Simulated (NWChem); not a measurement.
|  | SMILES | formula | geometry optimised at |
|---|---|---|---|
| A | [OH2]->[Cu][S]C | CH5CuOS | PBE0/def2-SVP |
| B | [CH3][Cd][SeH] | CH4CdSe | PBE0/def2-SVP |
| C | Cl[SiH2]Br | SiH2BrCl | PBE0/def2-SVP |
| D | FC1(OC=CO1)F | C3H2F2O2 | PBE0/def2-SVP |

Task: Rank by dipole moment, lowest first, as NWChem gives it at N12/def2-SVP; def2 core potentials past Kr. Flexible species stand in one conformer each, which need not be the lowest.

Result: C (1.14 D), B (1.84 D), D (2.92 D), A (7.14 D)
